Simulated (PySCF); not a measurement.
Al(AsH2)(H)(OMe) (CH6AlAsO), SMILES [AsH2][AlH][O]C. Atoms are numbered in the order given.

```xyz
10

Al    -0.9178    -0.3366     0.0509
As     0.7803     1.3081     0.4673
H      1.7675     0.2329     0.8888
H      0.2696     1.5303     1.8830
H     -2.4352    -0.1880     0.4889
O     -0.4442    -1.7053    -0.8378
C     -1.0423    -2.8588    -1.3540
H     -0.9183    -2.8996    -2.4507
H     -0.5675    -3.7620    -0.9313
H     -2.1260    -2.9106    -1.1333
```
Charge 0, spin multiplicity 1.

The structure is a stationary point at ωB97X-D3(BJ)/def2-SVP. The structure was generated by enumeration; whether it is a known compound was not checked. The values are those of a single conformer.

Two levels are set side by side: PBE/pcSseg-1 (PySCF) and B3LYP/pcSseg-1 (PySCF). GIAO shifts against AsH3 (⁷⁵As), H2O (¹⁷O), TMS (¹H), TMS (¹³C) at the same level; non-relativistic, no solvent, atoms listed together averaged. Differences are taken from unrounded values.

| quantity | B3LYP | PBE | PBE minus B3LYP |
|---|---|---|---|
| δ(⁷⁵As) of As2 (ppm) | -108.6 | -101.6 | 7.0 |
| δ(¹H) of H5 (ppm) | 5.47 | 5.80 | 0.32 |
| δ(¹⁷O) of O6 (ppm) | 94.3 | 115.9 | 21.6 |
| δ(¹³C) of C7 (ppm) | 59.3 | 60.9 | 1.6 |
| δ(¹H) of H8, H9, H10 (ppm) | 4.40 | 4.56 | 0.15 |

Rough cost on one machine, each run with all the roots and properties that it gave: B3LYP against PBE within a factor of 2.
